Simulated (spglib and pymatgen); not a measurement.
Film: BiCl3, Pnma (No. 62), a = 7.7094 Å, b = 8.8705 Å, c = 6.3986 Å, α = β = γ = 90.00°.

Substrate: Cu, Fm-3m (No. 225), a = b = c = 3.5774 Å, α = β = γ = 90.00°; face (111).

Problem. Find a small coincidence cell for low-index faces of BiCl3 on Cu (111), and its misfit.

Solution. This is not unique; one that fits is lattice matching after Zur and McGill, cells up to 250 Å², about 3 % in length and 1 % in angle, strain as put on the film; geometry alone, chemistry at the interface ignored.

| film face | film meshes | substrate meshes | area (Å²) | side 1 (Å) | side 2 (Å) | angle (°) | strain 1 (%) | strain 2 (%) |
|---|---|---|---|---|---|---|---|---|
| (100) | 2 | 20 | 110.8 | 8.76 | 12.65 | 90.0 | -1.2 | -1.2 |
| (010) | 2 | 18 | 99.8 | 7.59 | 13.14 | 90.0 | -1.6 | +2.7 |
| (001) | 1 | 12 | 66.5 | 7.59 | 8.76 | 90.0 | -1.6 | -1.2 |
| (110) | none | – | – | – | – | – | – | – |

Cu: Coordinates from mp-30 of the Materials Project (computed, not measured).

Coordinates from mp-22908 of the Materials Project (computed, not measured). Worked out with spglib and pymatgen to 0.01 Å.
